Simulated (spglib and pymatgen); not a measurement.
## La₃(GePd)₄ in Immm

Space group Immm (No. 71); a = 4.251 Å, b = 4.399 Å, c = 25.142 Å, α = β = γ = 90.00°

| atom | site | symmetry | x | y | z |
|---|---|---|---|---|---|
| La | 4j | mm2 | 0.0000 | 0.5000 | 0.1485 |
| La | 2a | mmm | 0.0000 | 0.0000 | 0.0000 |
| Ge | 4i | mm2 | 0.0000 | 0.0000 | 0.4501 |
| Ge | 4j | mm2 | 0.5000 | 0.0000 | 0.1972 |
| Pd | 4j | mm2 | 0.5000 | 0.0000 | 0.0973 |
| Pd | 4i | mm2 | 0.0000 | 0.0000 | 0.2495 |

Problem. Decompose the zone-centre vibrations into irreducible representations and say which are IR or Raman active.

Solution. Point group mmm, 11 atoms in the primitive cell, 33 modes. Γ = 5Ag + 5B2g + 5B3g + 6B1u + 6B2u + 6B3u. Acoustic: B1u + B2u + B3u. IR active: 5B1u + 5B2u + 5B3u. Raman active: 5Ag + 5B2g + 5B3g. Silent: none. (Labels as in phonopy's character tables, standard setting.)

Structure: Materials Project mp-22729, relaxed with DFT. By spglib and pymatgen, symprec 0.01 Å.
